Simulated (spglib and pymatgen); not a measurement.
## Er2Mn2O7 in Fd-3m

Space group Fd-3m, origin choice 1 (No. 227); a = 9.831 Å, b = 9.831 Å, c = 9.831 Å, α = 90.00°, β = 90.00°, γ = 90.00°

```
atom  site  symmetry       x       y       z
----  ----  --------  ------  ------  ------
Er     16d      .-3m  0.6250  0.6250  0.6250
Mn     16c      .-3m  0.1250  0.1250  0.1250
O      48f      2.mm  0.0000  0.0000  0.2043
O       8b      -43m  0.5000  0.5000  0.5000
```

Q: Decompose the zone-centre vibrations into irreducible representations and say which are IR or Raman active.

A: Point group m-3m, 22 atoms in the primitive cell, 66 modes. Γ = A1g + Eg + 2T1g + 4T2g + 3A2u + 3Eu + 8T1u + 4T2u. Acoustic: T1u. IR active: 7T1u. Raman active: A1g + Eg + 4T2g. Silent: 2T1g + 3A2u + 3Eu + 4T2u. (Labels as in phonopy's character tables, standard setting.)

Structure: Materials Project mp-19256, relaxed with DFT. (spglib and pymatgen; tolerance 0.01 Å.)
